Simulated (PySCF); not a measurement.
Gas-phase reaction: 2 (CH3)2NH ⇌ 2 NH2 + CH3 + C3H7 (i-propyl)

Method: PySCF energies plus ideal-gas RRHO corrections (1 bar). † marks an energy on the PBE0/def2-TZVP geometry and frequencies; other levels use their own. 6-31G* has spherical d functions here. Open shells (unrestricted): NH2 (multiplicity 2), CH3 (multiplicity 2), C3H7 (i-propyl) (multiplicity 2); the rest are closed-shell singlets.

| level | ΔH°(298 K), kJ |
|---|---|
| BLYP/def2-TZVP† | ? |
| HF/6-31G* | ? |
| M06-2X/def2-TZVP† | 662 |
| PBE/def2-SVP | 685 |
| PBE0/def2-QZVP† | ? |
| PBE0/def2-SVP† | 659 |
| PBE0/def2-TZVP | 622 |
| LDA/def2-TZVP† | ? |
| ωB97M-V/def2-TZVP† | 649 |

**Question.** What belongs in the gaps?

**Answer.** 
- BLYP/def2-TZVP†, ΔH°(298 K), kJ: 587
- HF/6-31G*, ΔH°(298 K), kJ: 375
- PBE0/def2-QZVP†, ΔH°(298 K), kJ: 616
- LDA/def2-TZVP†, ΔH°(298 K), kJ: 822
